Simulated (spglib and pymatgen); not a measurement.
Space group I4/mcm (No. 140); a = b = 8.5528 Å, c = 15.7716 Å, α = β = γ = 90.00°

```
atom  site  symmetry       x       y       z
----  ----  --------  ------  ------  ------
Cs      4a       422  0.0000  0.0000  0.2500
Sn      8h      m.2m  0.1851  0.3149  0.0000
Br     16l       ..m  0.3393  0.1607  0.1264
Br      4c     4/m..  0.0000  0.0000  0.0000
```

In the conventional cell, repeated periodically, the Br atom at (0.0000, 0.0000, 0.0000) of the first cell is removed; no atom relaxes.

Give the symmetry of the changed crystal and its independent sites.

Tetragonal, point group 4/m (order 8, from 16), Pearson symbol tP31. Geometry alone; nothing is said of energy. Sites in one of the equivalent settings:

Space group P4/m (No. 83); a = 8.5528 Å, b = 8.5528 Å, c = 15.7716 Å, α = 90.00°, β = 90.00°, γ = 90.00°

```csv
atom,site,symmetry,x,y,z
Cs,2g,4..,0.0000,0.0000,0.2500
Cs,2h,4..,0.5000,0.5000,0.2500
Sn,4j,m..,0.1851,0.3149,0.0000
Br,8l,1,0.3393,0.1607,0.1264
Br,8l,1,0.1607,0.3393,0.3736
Br,1c,4/m..,0.5000,0.5000,0.0000
Sn,4k,m..,0.3149,0.1851,0.5000
Br,1b,4/m..,0.0000,0.0000,0.5000
Br,1d,4/m..,0.5000,0.5000,0.5000
```

Structure: Materials Project mp-23467, relaxed with DFT. By spglib and pymatgen, symprec 0.01 Å.
